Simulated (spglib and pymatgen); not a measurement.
# BaTa₆O₁₆: one structure

The cell below is in an arbitrary setting: basis, origin, orientation and order of atoms are not standard.

```
BaTa6O16
1.0
    0.00000    -5.14654     7.58097
    3.88764     0.00000    15.16194
   -3.88764     0.00000     0.00000
Ba O Ta
1 16 6
Cartesian
 -0.99057  -1.10151   7.85229
  0.95325  -1.10151  16.07916
  0.95325  -3.14572  14.63726
  2.89707  -3.06440  16.65986
 -0.99057  -4.28516   9.07889
  0.95325  -4.98612  19.89997
  0.95325  -4.93980  16.88274
 -0.99057  -1.10151  10.67241
  0.95325  -4.70100  11.05298
  0.95325  -2.64856  18.63395
  2.89707  -1.10151  13.95801
  0.95325  -2.40976   9.30177
  0.95325  -1.10151   5.98737
 -0.99057  -2.92236   5.59771
 -0.99057  -4.42721  13.17868
  0.95325  -2.36345  12.31900
 -2.93439  -4.20385   7.05629
 -2.93439  -3.01500   5.32631
  0.95325  -4.33457  12.90728
  0.95325  -1.10151  10.80281
 -2.93439  -4.34383   9.14106
  0.95325  -3.00573  16.72203
  0.95325  -1.10151  14.03230
```

Task: Determine the space group and list the independent atoms.

Result: Orthorhombic, point group mm2, Pearson symbol oS46; the primitive cell holds 23 atoms. Sites, in one of the equivalent choices of origin:

Space group Amm2 (No. 38); a = 3.888 Å, b = 10.293 Å, c = 15.162 Å, α = 90.00°, β = 90.00°, γ = 90.00°

| atom | site | symmetry | x | y | z |
|---|---|---|---|---|---|
| Ba | 2b | mm2 | 0.5000 | 0.5000 | 0.1009 |
| Ta | 2a | mm2 | 0.0000 | 0.0000 | 0.0085 |
| Ta | 4d | m.. | 0.0000 | 0.1850 | 0.1859 |
| Ta | 2a | mm2 | 0.0000 | 0.0000 | 0.7955 |
| Ta | 4d | m.. | 0.0000 | 0.1859 | 0.4343 |
| O | 4d | m.. | 0.0000 | 0.3729 | 0.1965 |
| O | 4d | m.. | 0.0000 | 0.1986 | 0.0484 |
| O | 4d | m.. | 0.0000 | 0.3774 | 0.3955 |
| O | 2a | mm2 | 0.0000 | 0.0000 | 0.4779 |
| O | 4d | m.. | 0.0000 | 0.1503 | 0.3120 |
| O | 2a | mm2 | 0.0000 | 0.0000 | 0.1435 |
| O | 4e | m.. | 0.5000 | 0.1769 | 0.4522 |
| O | 4e | m.. | 0.5000 | 0.1907 | 0.1818 |
| O | 2b | mm2 | 0.5000 | 0.5000 | 0.5036 |
| O | 2b | mm2 | 0.5000 | 0.5000 | 0.2869 |

Structure: Materials Project mp-769349, relaxed with DFT. By spglib and pymatgen, symprec 0.01 Å.
